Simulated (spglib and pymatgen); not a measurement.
Total pair distribution g(r) of the ideal crystal, all pairs weighted alike, broadened by a Gaussian of σ = 0.08 Å:

```
r (Å) | g(r)
      0.9 |  0.00
      1.0 | # 0.11
      1.1 | ########## 1.40
      1.2 | ############################## 4.06
      1.3 | ################### 2.60
      1.4 | ### 0.37
      1.5 |  0.01
      1.6 |  0.00
      1.7 |  0.00
      1.8 |  0.00
      1.9 |  0.00
      2.0 |  0.00
      2.1 |  0.00
      2.2 | # 0.10
      2.3 | #### 0.54
      2.4 | ####### 1.01
      2.5 | ########## 1.38
      2.6 | ############# 1.74
      2.7 | ####### 1.01
      2.8 | # 0.18
      2.9 |  0.03
      3.0 | ## 0.23
      3.1 | #### 0.54
      3.2 | #### 0.57
      3.3 | ########## 1.32
      3.4 | ##################### 2.80
      3.5 | ################## 2.39
      3.6 | ########## 1.32
      3.7 | ######### 1.28
      3.8 | ########### 1.44
      3.9 | ########### 1.44
      4.0 | ########### 1.49
      4.1 | ########## 1.32
      4.2 | ###### 0.86
      4.3 | ######### 1.17
      4.4 | ########## 1.39
      4.5 | ########### 1.43
      4.6 | ###### 0.81
      4.7 | # 0.16
      4.8 | # 0.07
      4.9 | ### 0.34
      5.0 | #### 0.50
      5.1 | #### 0.54
      5.2 | ####### 0.97
      5.3 | ###### 0.83
      5.4 | ##### 0.66
      5.5 | ######## 1.07
      5.6 | ######## 1.11
      5.7 | ####### 0.90
      5.8 | ####### 0.98
      5.9 | ######### 1.28
      6.0 | ######## 1.13
```

Task: To which candidate does the pair distribution belong?
A) Dy3PbC, Pm-3m (No. 221), a = b = c = 4.8930 Å, α = β = γ = 90.00°
B) Sc3PbC, Pm-3m (No. 221), a = b = c = 4.5541 Å, α = β = γ = 90.00°
C) PbCN2, Pnma (No. 62), a = 5.5437 Å, b = 3.8614 Å, c = 12.0141 Å, α = β = γ = 90.00°
D) Tl2CN2, P-1 (No. 2), a = 5.3229 Å, b = 6.8537 Å, c = 9.8510 Å, α = 99.24°, β = 98.54°, γ = 112.29°

Result: C, PbCN2, Pnma (No. 62), a = 5.5437 Å, b = 3.8614 Å, c = 12.0141 Å, α = β = γ = 90.00°

Other candidates: Sc3PbC, DFT-relaxed, Materials Project mp-21035; Dy3PbC, DFT-relaxed, Materials Project mp-19818; Tl2CN2, DFT-relaxed, Materials Project mp-570443.

Structure: Materials Project mp-19727, relaxed with DFT. (spglib and pymatgen; tolerance 0.01 Å.)
